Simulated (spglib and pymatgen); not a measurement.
Space group R-3m, hexagonal axes (No. 166); a = b = 4.3678 Å, c = 23.9019 Å, α = β = 90.00°, γ = 120.00°

| atom | site | symmetry | x | y | z |
|---|---|---|---|---|---|
| Rb | 3a | -3m | 0.0000 | 0.0000 | 0.0000 |
| Nd | 3b | -3m | 0.0000 | 0.0000 | 0.5000 |
| Se | 6c | 3m | 0.0000 | 0.0000 | 0.2339 |

### Question
Describe the stacking of atomic layers parallel to (001) and the surface mesh of an ideal cut.

### Answer
Surface mesh 4.368 Å × 4.368 Å, angle 120.0°, area 16.52 Å². The stacking repeats (up to a lateral shift) every 7.967 Å. Layers (atoms within 0.1 Å grouped), per mesh:

```csv
layer,height (Å),atoms,formal charge,gap to next (Å)
1,0.00,Rb,+1,2.38
2,2.38,Se,-2,1.61
3,3.98,Nd,+3,1.61
4,5.59,Se,-2,2.38
```

With formal charges Rb +1, Nd +3, Se -2: every repeat unit of whole layers carries a dipole, Tasker type III (polar); the ideal cut needs charge compensation.

Coordinates from mp-10779 of the Materials Project (computed, not measured). Worked out with spglib and pymatgen to 0.01 Å.
